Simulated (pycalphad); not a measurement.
Effect of Mg content in Zn-Mg

All values are pycalphad results on the COST 507 light-alloy database (1999) (1 atm), not direct measurements. These are 1990s assessments: newer ones move some temperatures and phases. Phase fractions are per mole of atoms.

```
alloy              liquidus (°C)  first solid  solidus (°C)          phases at 337 °C
-----------------  -------------  -----------  ------------  ------------------------
Zn-42.97Mg (at.%)            572    LAVES_C14           347    MG2ZN3 0.63, MGZN 0.37
Zn-57.3Mg (at.%)             486    LAVES_C14           341    MGZN 0.61, MG7ZN3 0.39
Zn-85.95Mg (at.%)            526       HCP_A3           341  HCP_A3 0.56, MG7ZN3 0.44
```

Database names, with the compositions (at.%) that they take in these runs: LAVES_C14: Zn 66 Mg 34; MG2ZN3: Zn 60 Mg 40; MGZN: Zn 52 Mg 48; MG7ZN3: Mg 72 Zn 28. HCP_A3 is hcp.
